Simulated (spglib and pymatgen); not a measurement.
```cif
data_Cl2Pr2Te2
_chemical_formula_sum 'Pr2 Te2 Cl2'
_space_group_name_H-M_alt 'P4/nmm :1'
_space_group_IT_number 129
_space_group_name_Hall 'P 4ab 2ab -1ab'
_cell_length_a 4.51027
_cell_length_b 4.51027
_cell_length_c 8.26785
_cell_angle_alpha 90.000
_cell_angle_beta 90.000
_cell_angle_gamma 90.000
loop_
_space_group_symop_operation_xyz
  'x, y, z'
  '-y+1/2, x+1/2, z'
  '-x, -y, z'
  'y+1/2, -x+1/2, z'
  'x+1/2, -y+1/2, -z'
  '-y, -x, -z'
  '-x+1/2, y+1/2, -z'
  'y, x, -z'
  '-x+1/2, -y+1/2, -z'
  'y, -x, -z'
  'x+1/2, y+1/2, -z'
  '-y, x, -z'
  '-x, y, z'
  'y+1/2, x+1/2, z'
  'x, -y, z'
  '-y+1/2, -x+1/2, z'
loop_
_atom_site_label
_atom_site_type_symbol
_atom_site_symmetry_multiplicity
_atom_site_Wyckoff_symbol
_atom_site_fract_x
_atom_site_fract_y
_atom_site_fract_z
_atom_site_occupancy
Pr1 Pr 2 c 0.50000 0.00000 0.23963 1
Te1 Te 2 c 0.00000 0.50000 0.36425 1
Cl1 Cl 2 a 0.00000 0.00000 0.00000 1
```

Task: Treat the ions as point charges Pr +3, Te -2, Cl -1: what are the Madelung potentials and the lattice sum per formula unit?

Result: Ewald energy -52.69 eV per PrTeCl (-5084 kJ/mol). Potentials: Pr (2c) -22.35 V, Te (2c) 13.85 V, Cl (2a) 10.63 V (zero of potential: the cell average). This is the point-charge term alone, without repulsion, polarisation or covalency.

The structure is the DFT-relaxed one (GGA, GGA+U or r2SCAN) of Materials Project entry mp-1018941. (spglib and pymatgen; tolerance 0.01 Å.)
